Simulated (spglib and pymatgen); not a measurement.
**Y$_{2}$InAu$_{2}$: a form to analyse**

A powder of Y2InAu2 is tetragonal.

Simulated powder pattern, Cu Kα, λ = 1.54184 Å (kinematic, ideal powder, no thermal factors, no anomalous dispersion; the 18 strongest lines at most, above 1 %, up to 2θ = 90°):

| 2θ (°) | I/Imax (%) |
|---|---|
| 16.02 | 11 |
| 23.24 | 21 |
| 25.46 | 14 |
| 32.74 | 12 |
| 34.75 | 100 |
| 36.32 | 42 |
| 41.63 | 12 |
| 43.57 | 17 |
| 46.44 | 8.0 |
| 47.52 | 14 |
| 48.22 | 14 |
| 61.25 | 18 |
| 64.99 | 6.7 |
| 65.56 | 9.9 |
| 69.18 | 15 |
| 72.71 | 7.6 |
| 80.08 | 9.3 |
| 86.93 | 6.4 |

Question: Assign Miller indices and find the cell.

Answer: Centring P, a = 7.8219 Å, b = 7.8219 Å, c = 3.8267 Å, α = 90.00°, β = 90.00°, γ = 90.00°. Lines: 16.02° (110), 23.24° (001), 25.46° (210), 32.74° (201), 34.75° (211), 36.32° (310), 41.63° (320), 43.57° (311), 46.44° (400), 47.52° (002), 48.22° (321), 61.25° (312), 64.99° (322), 65.56° (511), 69.18° (521), 72.71° (441), 80.08° (213), 86.93° (442). The structure behind the pattern has space group P4/mbm (No. 127); the lines alone need not fix it.

Structure: Materials Project mp-1079933, relaxed with DFT. By spglib and pymatgen, symprec 0.01 Å.
